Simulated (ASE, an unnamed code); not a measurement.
Mo, cell Mo48, brought to this temperature after a much hotter stage, target 3620 K and zero pressure, same cell contents at two levels. Level A: the machine-learned potential CHGNet 0.3.0 (ASE), 6.0 ps [in the run: it was liquid; mean temperature 3582 K (target 3620 K)]. Level B: the unnamed code with PBE, 3.3 ps; it ended at a mean pressure of -0.4 ± 0.1 GPa and 3608 K.

The cell was prepared with CHGNet: 80 FIRE steps from the random lattice; melt: 1200 steps of 2.0 fs, 4396 K, NVT (Langevin); cool: 300 steps of 2.0 fs, 4396 to 3620 K, NVT (Langevin); cool: 600 steps of 2.0 fs, 3620 K, Langevin with a Berendsen-type barostat every 10 steps; settle: 1200 steps of 2.0 fs, 3620 K, Langevin with a Berendsen-type barostat every 10 steps; hold: 300 steps, 3620 K, NVT (Langevin) at the mean cell. DFT then ran 330 Langevin steps, with the cell rescaled towards the target pressure between stages. The cell wasn't fully relaxed to the target pressure: the run's mean is -0.4 GPa. On the run's last frame a denser k-mesh moved the forces by 0.051 eV/Å rms, the static pressure by -0.02 GPa and the free energy by 0 meV/atom, which is about how far such values are converged. Warnings of the run: stress scf threshold loose, symmetry auto disabled.

```json
[
 {"quantity": "volume per atom", "level A": "18.3 Å³", "level B": "18.8 Å³"},
 {"quantity": "density", "level A": "8.72 g/cm³", "level B": "8.48 g/cm³"},
 {"quantity": "first peak of g(r)", "level A": "2.72 Å, height 2.1", "level B": "2.73 Å, height 2.0"},
 {"quantity": "first minimum of g(r)", "level A": "near 3.9 Å", "level B": "near 3.9 Å"},
 {"quantity": "coordination of Mo (to each level's first minimum)", "level A": "12.7 (13-fold 32 %, 12-fold 28 %, 14-fold 18 %)", "level B": "12.7 (13-fold 30 %, 12-fold 29 %, 14-fold 18 %)"},
 {"quantity": "Mo-Mo-Mo angle", "level A": "mean 96°, spread 35°, most frequent near 56°", "level B": "mean 96°, spread 35°, most frequent near 56°"},
 {"quantity": "state", "level A": "all species diffuse (liquid)", "level B": "all species diffuse (liquid)"},
 {"quantity": "mean vibrational (phonon) frequency", "level A": "3.7 THz", "level B": "3.5 THz"}
]
```

Level A scored on frames of level B's trajectory:
* **rms force component in DFT**: 1.46 eV/Å
* **rms force difference, CHGNet less DFT**: 0.438 eV/Å
* **relative force difference**: 30 %
* **slope of CHGNet against DFT forces**: 1.08
* **rms difference of relative energies**: 14.0 meV/atom
* **spread of DFT energies over the frames**: 33.0 meV/atom
* **static pressure, CHGNet less DFT**: -3.27 GPa
